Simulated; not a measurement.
gadolinium atom (Gd), multiplicity 9 (core potentials on Gd); SVWN5/def2-TZVPP.

The input:
Input for the program:
```yaml
crystal:
  periodic: [false, false, false]
  atoms:
    - {symbol: Gd, position_ang: [0.00000000, 0.00000000, 0.00000000]}
basis:
  gaussian:
    orbitals: def2-TZVPP
hamiltonian:
  xc: {name: SVWN5}
magnetization: {spin_polarized: true, initial_magnetization: 8}
```

The log (banner, timings and long lists left out):

```
Functional definition: SVWN5
basis functions trapped inside cores are left out: 1
826 factors; their error is unknown
mean field evaluation 1: about -20812.0446 eV, gradient 2.8e1 eV
mean field evaluation 2: about -20793.0536 eV, gradient 1.2e2 eV
mean field evaluation 4: about -20808.3409 eV, gradient 4.9e1 eV
mean field evaluation 8: about -20813.2120 eV, gradient 1.5e1 eV
mean field evaluation 16: about -20813.5137 eV, gradient 1.6e-2 eV
mean field evaluation 32: about -20813.3590 eV, gradient 7.6e-2 eV
mean field evaluation 64: about -20812.1732 eV, gradient 2.4e0 eV
mean field evaluation 96: about -20813.4119 eV, gradient 5.5e0 eV
mean field evaluation 128: about -20813.5054 eV, gradient 1.2e0 eV
mean field evaluation 160: about -20813.5136 eV, gradient 6.8e-2 eV
mean field -20813.51372130 eV, -764.8825213514 hartree, gradient 7.1e-6 eV, S^2 20.017923; 5 other end points of the search recorded, 0 dependent functions left out
reference -20813.51374936 eV, -764.8825223825 hartree; 22, 14 occupied and 79, 87 virtual orbitals, 826 factors
Total energy: -20813.51374936 eV, -764.8825223825 hartree
```
